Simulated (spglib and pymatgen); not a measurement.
```cif
data_Cu3NdO8Pb2Sr2
_chemical_formula_sum 'Sr2 Nd1 Cu3 Pb2 O8'
_space_group_name_H-M_alt 'P4/mmm'
_space_group_IT_number 123
_space_group_name_Hall '-P 4 2'
_cell_length_a 3.86716
_cell_length_b 3.86716
_cell_length_c 16.05068
_cell_angle_alpha 90.000
_cell_angle_beta 90.000
_cell_angle_gamma 90.000
loop_
_atom_site_label
_atom_site_type_symbol
_atom_site_symmetry_multiplicity
_atom_site_Wyckoff_symbol
_atom_site_fract_x
_atom_site_fract_y
_atom_site_fract_z
_atom_site_occupancy
Sr1 Sr 2 g 0.00000 0.00000 0.22262 1
Nd1 Nd 1 a 0.00000 0.00000 0.00000 1
Cu1 Cu 2 h 0.50000 0.50000 0.10883 1
Cu2 Cu 1 b 0.00000 0.00000 0.50000 1
Pb1 Pb 2 h 0.50000 0.50000 0.38709 1
O1 O 2 g 0.00000 0.00000 0.38408 1
O2 O 4 i 0.00000 0.50000 0.09783 1
O3 O 2 h 0.50000 0.50000 0.25160 1
```

Question: Which lines does a powder of this crystal give with Mo Kα radiation (λ = 0.71073 Å)?

Answer: Simulated powder pattern, Mo Kα, λ = 0.71073 Å (kinematic, ideal powder, no thermal factors, no anomalous dispersion; the 30 strongest lines at most, above 1 %, up to 2θ = 45°):

```json
[
 {"2θ (°)": "2.54", "d (Å)": "16.051", "I/Imax (%)": "5.1", "hkl": "(001)"},
 {"2θ (°)": "5.08", "d (Å)": "8.025", "I/Imax (%)": "6.8", "hkl": "(002)"},
 {"2θ (°)": "10.85", "d (Å)": "3.760", "I/Imax (%)": "25", "hkl": "(101)"},
 {"2θ (°)": "12.71", "d (Å)": "3.210", "I/Imax (%)": "9.2", "hkl": "(005)"},
 {"2θ (°)": "14.66", "d (Å)": "2.785", "I/Imax (%)": "100", "hkl": "(104)"},
 {"2θ (°)": "14.93", "d (Å)": "2.734", "I/Imax (%)": "66", "hkl": "(110)"},
 {"2θ (°)": "15.15", "d (Å)": "2.696", "I/Imax (%)": "4.6", "hkl": "(111)"},
 {"2θ (°)": "18.59", "d (Å)": "2.200", "I/Imax (%)": "14", "hkl": "(106)"},
 {"2θ (°)": "19.66", "d (Å)": "2.082", "I/Imax (%)": "21", "hkl": "(115)"},
 {"2θ (°)": "20.40", "d (Å)": "2.006", "I/Imax (%)": "9.2", "hkl": "(008)"},
 {"2θ (°)": "21.18", "d (Å)": "1.934", "I/Imax (%)": "33", "hkl": "(200)"},
 {"2θ (°)": "23.85", "d (Å)": "1.719", "I/Imax (%)": "7.4", "hkl": "(211)"},
 {"2θ (°)": "24.78", "d (Å)": "1.656", "I/Imax (%)": "7.0", "hkl": "(205)"},
 {"2θ (°)": "25.35", "d (Å)": "1.619", "I/Imax (%)": "9.2", "hkl": "(109)"},
 {"2θ (°)": "25.38", "d (Å)": "1.618", "I/Imax (%)": "18", "hkl": "(118)"},
 {"2θ (°)": "25.86", "d (Å)": "1.588", "I/Imax (%)": "44", "hkl": "(214)"},
 {"2θ (°)": "28.33", "d (Å)": "1.452", "I/Imax (%)": "8.0", "hkl": "(216)"},
 {"2θ (°)": "29.58", "d (Å)": "1.392", "I/Imax (%)": "12", "hkl": "(208)"},
 {"2θ (°)": "29.75", "d (Å)": "1.384", "I/Imax (%)": "7.2", "hkl": "(1 1 10)"},
 {"2θ (°)": "30.13", "d (Å)": "1.367", "I/Imax (%)": "11", "hkl": "(220)"},
 {"2θ (°)": "33.26", "d (Å)": "1.242", "I/Imax (%)": "8.6", "hkl": "(219)"},
 {"2θ (°)": "33.45", "d (Å)": "1.235", "I/Imax (%)": "6.8", "hkl": "(2 0 10)"},
 {"2θ (°)": "33.66", "d (Å)": "1.227", "I/Imax (%)": "9.9", "hkl": "(304)"},
 {"2θ (°)": "33.79", "d (Å)": "1.223", "I/Imax (%)": "13", "hkl": "(310)"},
 {"2θ (°)": "36.23", "d (Å)": "1.143", "I/Imax (%)": "7.0", "hkl": "(315)"},
 {"2θ (°)": "36.66", "d (Å)": "1.130", "I/Imax (%)": "5.9", "hkl": "(228)"},
 {"2θ (°)": "37.72", "d (Å)": "1.099", "I/Imax (%)": "7.1", "hkl": "(1 0 14)"},
 {"2θ (°)": "39.79", "d (Å)": "1.044", "I/Imax (%)": "8.5", "hkl": "(318)"},
 {"2θ (°)": "40.11", "d (Å)": "1.036", "I/Imax (%)": "11", "hkl": "(324)"},
 {"2θ (°)": "43.66", "d (Å)": "0.956", "I/Imax (%)": "8.6", "hkl": "(2 1 14)"}
]
```

The structure is the DFT-relaxed one (GGA, GGA+U or r2SCAN) of Materials Project entry mp-653811. (spglib and pymatgen; tolerance 0.01 Å.)
